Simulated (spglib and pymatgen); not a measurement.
```
CELL_PARAMETERS angstrom
      5.27522     0.00000     0.00000
      0.63285     7.86750     0.00000
      2.33448     3.38770     7.05901
ATOMIC_POSITIONS crystal
  Er 0.91570 0.74620 0.98410
  Er 0.08430 0.25380 0.01590
  Zn 0.00000 0.00000 0.50000
  Te 0.48150 0.72570 0.66490
  Te 0.51850 0.27430 0.33510
  S  0.23740 0.75510 0.24720
  S  0.76260 0.24490 0.75280
  O  0.10250 0.59500 0.24990
  O  0.89750 0.40500 0.75010
  O  0.13400 0.77060 0.42840
  O  0.86600 0.22940 0.57160
  O  0.52750 0.73050 0.21220
  O  0.47250 0.26950 0.78780
  O  0.17650 0.92670 0.08680
  O  0.82350 0.07330 0.91320
  O  0.24300 0.56060 0.89750
  O  0.75700 0.43940 0.10250
  O  0.72350 0.80450 0.75470
  O  0.27650 0.19550 0.24530
  O  0.24500 0.92230 0.66990
  O  0.75500 0.07770 0.33010
```

### Question
What is the symmetry of this crystal? Give space group, standard cell and sites.

### Answer
Triclinic, point group -1, Pearson symbol aP21; the primitive cell holds 21 atoms. Sites, in one of the equivalent choices of origin:

Space group P-1 (No. 2); a = 5.275 Å, b = 7.893 Å, c = 8.170 Å, α = 64.14°, β = 73.40°, γ = 85.40°

```json
[
 {"atom": "Er", "site": "2i", "symmetry": "1", "x": "0.0843", "y": "0.2538", "z": "0.0159"},
 {"atom": "Zn", "site": "1b", "symmetry": "-1", "x": "0.0000", "y": "0.0000", "z": "0.5000"},
 {"atom": "Te", "site": "2i", "symmetry": "1", "x": "0.5185", "y": "0.2743", "z": "0.3351"},
 {"atom": "S", "site": "2i", "symmetry": "1", "x": "0.2374", "y": "0.7551", "z": "0.2472"},
 {"atom": "O", "site": "2i", "symmetry": "1", "x": "0.1025", "y": "0.5950", "z": "0.2499"},
 {"atom": "O", "site": "2i", "symmetry": "1", "x": "0.1340", "y": "0.7706", "z": "0.4284"},
 {"atom": "O", "site": "2i", "symmetry": "1", "x": "0.5275", "y": "0.7305", "z": "0.2122"},
 {"atom": "O", "site": "2i", "symmetry": "1", "x": "0.1765", "y": "0.9267", "z": "0.0868"},
 {"atom": "O", "site": "2i", "symmetry": "1", "x": "0.7570", "y": "0.4394", "z": "0.1025"},
 {"atom": "O", "site": "2i", "symmetry": "1", "x": "0.2765", "y": "0.1955", "z": "0.2453"},
 {"atom": "O", "site": "2i", "symmetry": "1", "x": "0.7550", "y": "0.0777", "z": "0.3301"}
]
```

The structure is the DFT-relaxed one (GGA, GGA+U or r2SCAN) of Materials Project entry mp-1190377. By spglib and pymatgen, symprec 0.01 Å.
